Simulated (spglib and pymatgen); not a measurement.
```
TlInSe2
1.0
   -4.08435     4.08435     3.46423
    4.08435    -4.08435     3.46423
    4.08435     4.08435    -3.46423
Tl In Se
2 2 4
Direct
  0.75000   0.75000   0.00000
  0.25000   0.25000   0.00000
  0.25000   0.75000   0.50000
  0.75000   0.25000   0.50000
  0.67068   0.82932   0.50000
  0.32932   0.17068   0.50000
  0.82932   0.32932   0.15864
  0.17068   0.67068   0.84136
```

Q: Compute the reciprocal basis b1, b2, b3 (a_i·b_j = 2π δ_ij).

A: rows in 1/Å:
```
0.0000  0.7692  0.9069
0.7692  0.0000  0.9069
0.7692  0.7692  0.0000
```

Zone volume 1.073 Å⁻³.

Q: Reduce the Γ-centred 6×6×6 Monkhorst–Pack mesh by symmetry and time reversal: how many points are left?

A: 30 of 216.

Structure: Materials Project mp-22232, relaxed with DFT. (spglib and pymatgen; tolerance 0.01 Å.)
